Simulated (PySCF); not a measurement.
Gas-phase reaction: 2 HBO2 + BF3.H2O → 2 BF(OH)2 + BO + F

Energies from PySCF, thermal terms from the rigid-rotor harmonic-oscillator model, ideal gas at 1 bar. † marks an energy on the PBE0/def2-TZVP geometry and frequencies; other levels use their own. MP2 freezes the core. Open shells (unrestricted): BO (multiplicity 2), F (multiplicity 2); the rest are closed-shell singlets. Spin-orbit splitting is ignored; it lowers the true energy and changes the entropy of F. Adducts (BF3.H2O) have no counterpoise correction, and HF, PBE, BLYP, B3LYP and PBE0 lack dispersion. BF3.H2O, BF(OH)2: computed as isolated molecules; such fragments, hydroxides, amides, oligomers or adducts are transient or little studied in the gas. MP2 isn't extrapolated to the basis-set limit.

PBE0/def2-SVP† gives ΔH°(298 K) = 494 kJ.

Q: What do r2SCAN/def2-TZVP†, MP2/def2-SVP†, PBE0/def2-TZVP give?

A: r2SCAN/def2-TZVP†: 482 kJ; MP2/def2-SVP†: 512 kJ; PBE0/def2-TZVP: 480 kJ. For scale, ΔH°(298 K) is 494 kJ at this level, 506 kJ at ωB97M-V/def2-TZVP†, and runs from 295 to 602 kJ over the 19 levels computed.
